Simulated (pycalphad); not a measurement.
Computed with pycalphad from the COST 507 light-alloy database (1999), at 1 atm. These are 1990s assessments: newer ones move some temperatures and phases. Amounts are mole fractions of atoms.

Q: Give the equilibrium state of Sn-2.463Al (wt.%) at 380 K.

A: bct (Sn), fraction 0.901, with 0.03 Al wt.%; fcc, fraction 0.099, with >99.99 Al wt.%.

Q: Give the equilibrium state of Sn-2.463Al (wt.%) at 580 K.

A: 
```
T = 580.00 K, P = 101325 Pa, N = 1 mol of atoms
G = -32414 J/mol, H = 15520 J/mol, S = 82.65 J/(mol K)  (SER reference)
chemical potentials (J/mol): Sn -33897, Al -19069
phase             fraction      x(Sn)      x(Al)
LIQUID              0.9455     0.9519     0.0481
FCC_A1              0.0545   0.000156     0.9998
```

FCC_A1 is fcc.
